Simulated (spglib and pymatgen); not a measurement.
Here is the system:

```
CELL_PARAMETERS angstrom
      5.76666     0.00000     0.00000
      0.00000     6.03553     0.00000
     -5.76437     0.00000     8.31194
ATOMIC_POSITIONS crystal
  Eu 0.23658 0.44246 0.75442
  Eu 0.76342 0.55754 0.24558
  Eu 0.76342 0.94246 0.74558
  Eu 0.23658 0.05754 0.25442
  Eu 0.50000 0.50000 0.50000
  Eu 0.50000 0.00000 0.00000
  Nb 0.00000 0.50000 0.00000
  Nb 0.00000 0.00000 0.50000
  O  0.34521 0.05199 0.72709
  O  0.65479 0.94801 0.27291
  O  0.65479 0.55199 0.77291
  O  0.34521 0.44801 0.22709
  O  0.77172 0.17852 0.55550
  O  0.22828 0.82148 0.44450
  O  0.22828 0.67852 0.94450
  O  0.77172 0.32148 0.05550
  O  0.10082 0.22110 0.92949
  O  0.89918 0.77890 0.07051
  O  0.89918 0.72110 0.57051
  O  0.10082 0.27890 0.42949
```

Task: Determine the space group and list the independent atoms.

Result: Monoclinic, point group 2/m, Pearson symbol mP20; the primitive cell holds 20 atoms. Sites, in one of the equivalent choices of origin:

Space group P2₁/c (No. 14); a = 5.7667 Å, b = 6.0355 Å, c = 10.1152 Å, α = γ = 90.00°, β = 124.74°

```json
[
 {"atom": "Eu", "site": "4e", "symmetry": "1", "x": "0.2366", "y": "0.0575", "z": "0.2544"},
 {"atom": "Eu", "site": "2b", "symmetry": "-1", "x": "0.5000", "y": "0.5000", "z": "0.5000"},
 {"atom": "Nb", "site": "2c", "symmetry": "-1", "x": "0.0000", "y": "0.0000", "z": "0.5000"},
 {"atom": "O", "site": "4e", "symmetry": "1", "x": "0.3452", "y": "0.4480", "z": "0.2271"},
 {"atom": "O", "site": "4e", "symmetry": "1", "x": "0.7717", "y": "0.3215", "z": "0.0555"},
 {"atom": "O", "site": "4e", "symmetry": "1", "x": "0.1008", "y": "0.2789", "z": "0.4295"}
]
```

Structure: Materials Project mp-1188621, relaxed with DFT. Worked out with spglib and pymatgen to 0.01 Å.
